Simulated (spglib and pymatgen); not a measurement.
## Na₃MoO₄F in Pnma

Space group Pnma (No. 62); a = 5.665 Å, b = 7.612 Å, c = 13.042 Å, α = β = γ = 90.00°

| atom | site | symmetry | x | y | z |
|---|---|---|---|---|---|
| Na | 4c | .m. | 0.2270 | 0.2500 | 0.6073 |
| Na | 8d | 1 | 0.2300 | 0.5396 | 0.3206 |
| Mo | 4c | .m. | 0.2093 | 0.2500 | 0.0840 |
| O | 4c | .m. | 0.1758 | 0.7500 | 0.4558 |
| O | 8d | 1 | 0.3106 | 0.0576 | 0.1506 |
| O | 4c | .m. | 0.3905 | 0.2500 | 0.4211 |
| F | 4c | .m. | 0.0021 | 0.2500 | 0.7672 |

Task: Expand the sites to the full conventional cell.

Result: 36 atoms, in fractional coordinates:

| atom | x | y | z |
|---|---|---|---|
| Na | 0.2270 | 0.2500 | 0.6073 |
| Na | 0.2730 | 0.7500 | 0.1073 |
| Na | 0.7270 | 0.2500 | 0.8927 |
| Na | 0.7730 | 0.7500 | 0.3927 |
| Na | 0.2300 | 0.5396 | 0.3206 |
| Na | 0.2300 | 0.9604 | 0.3206 |
| Na | 0.2700 | 0.0396 | 0.8206 |
| Na | 0.2700 | 0.4604 | 0.8206 |
| Na | 0.7300 | 0.5396 | 0.1794 |
| Na | 0.7300 | 0.9604 | 0.1794 |
| Na | 0.7700 | 0.0396 | 0.6794 |
| Na | 0.7700 | 0.4604 | 0.6794 |
| Mo | 0.2093 | 0.2500 | 0.0840 |
| Mo | 0.2907 | 0.7500 | 0.5840 |
| Mo | 0.7093 | 0.2500 | 0.4160 |
| Mo | 0.7907 | 0.7500 | 0.9160 |
| O | 0.1758 | 0.7500 | 0.4558 |
| O | 0.3242 | 0.2500 | 0.9558 |
| O | 0.6758 | 0.7500 | 0.0442 |
| O | 0.8242 | 0.2500 | 0.5442 |
| O | 0.1894 | 0.5576 | 0.6506 |
| O | 0.1894 | 0.9424 | 0.6506 |
| O | 0.3106 | 0.0576 | 0.1506 |
| O | 0.3106 | 0.4424 | 0.1506 |
| O | 0.6894 | 0.5576 | 0.8494 |
| O | 0.6894 | 0.9424 | 0.8494 |
| O | 0.8106 | 0.0576 | 0.3494 |
| O | 0.8106 | 0.4424 | 0.3494 |
| O | 0.1095 | 0.7500 | 0.9211 |
| O | 0.3905 | 0.2500 | 0.4211 |
| O | 0.6095 | 0.7500 | 0.5789 |
| O | 0.8905 | 0.2500 | 0.0789 |
| F | 0.0021 | 0.2500 | 0.7672 |
| F | 0.4979 | 0.7500 | 0.2672 |
| F | 0.5021 | 0.2500 | 0.7328 |
| F | 0.9979 | 0.7500 | 0.2328 |

The structure is the DFT-relaxed one (GGA, GGA+U or r2SCAN) of Materials Project entry mp-1194849. Worked out with spglib and pymatgen to 0.01 Å.
